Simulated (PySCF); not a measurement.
C₂H₄F, SMILES FC[CH2], multiplicity 2. Coordinates come from a TPSSh-D3(BJ)/def2-TZVP optimisation. The isomer is the one that the SMILES or the coordinates give; other isomers of the formula were not compared.

Computed equilibrium geometry at TPSSh-D3(BJ)/def2-TZVP (PySCF confirms it by a frequency run) as a Z-matrix:
```
C
H 1 1.0935
H 1 1.0993 2 108.52
F 1 1.4066 2 107.46 3 113.98
C 1 1.4765 2 112.00 3 -124.51
H 5 1.0822 1 120.91 2 22.27
H 5 1.0827 6 119.23 1 -175.14
```
Charge 0, spin multiplicity 2.
